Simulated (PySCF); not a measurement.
Gas-phase reaction: CH3SiH + 2 SiH3Cl + C3H3 (propargyl) ⇌ 2 (CH3)2Si + SiHCl2

Computed with PySCF (xtb for GFN2) and rigid-rotor harmonic-oscillator thermochemistry at 1 bar. † marks an energy on the PBE0/def2-TZVP geometry and frequencies; other levels use their own. CCSD(T) freezes the core. 6-31G* has spherical d functions here. Open shells (unrestricted): C3H3 (propargyl) (multiplicity 2), SiHCl2 (multiplicity 2); the rest are closed-shell singlets. GFN2 has no spin-polarisation term. B3LYP is the form with VWN-RPA correlation. No R ln 2 is added for the mirror-image form of (CH3)2Si. CH3SiH, (CH3)2Si, SiHCl2: computed as isolated molecules; such fragments, hydroxides, amides, oligomers or adducts are transient or little studied in the gas. CCSD(T) isn't extrapolated to the basis-set limit; its ΔH°(298 K) is -120.6 kJ in def2-SVP and -136.9 kJ in def2-TZVPP. The harmonic model lacks anharmonicity and excited electronic states, which grow with temperature; levels with a mode under 35 cm⁻¹ are left out. Internal rotation in CH3SiH, (CH3)2Si is treated as a harmonic vibration of one conformer, which makes the entropy rough. Warning, large T1 diagnostic: C3H3 (propargyl) (CCSD(T)/def2-SVP†, CCSD(T)/def2-TZVPP†). Warning, spin contamination: C3H3 (propargyl) (CCSD(T)/def2-SVP†, CCSD(T)/def2-TZVPP†, HF/6-31G*).

```
level                ΔE electronic, kJ  ΔH°(298 K), kJ  ΔS°(298 K), J/K  ΔG°(1400 K), kJ
-------------------  -----------------  --------------  ---------------  ---------------
B3LYP/def2-TZVP†                  -155            -110             -126               65
CCSD(T)/def2-SVP†                 -166            -121             -126               55
CCSD(T)/def2-TZVPP†               -182            -137             -126               39
GFN2-xTB                           -30              26             -110              191
HF/6-31G*                         -113             -62             -113               99
M06-2X/def2-TZVP†                 -206            -161             -126               14
PBE0/def2-SVP†                    -208            -163             -126               13
PBE0/def2-TZVP                    -203            -158             -126               18
r2SCAN/def2-TZVP†                 -183            -138             -126               38
LDA/def2-TZVP†                    -254            -209             -126              -34
ωB97M-V/def2-TZVP†                -194            -149             -126               27
```
ΔH° is lowest at LDA/def2-TZVP† and highest at GFN2-xTB. No reference value is set beside these.
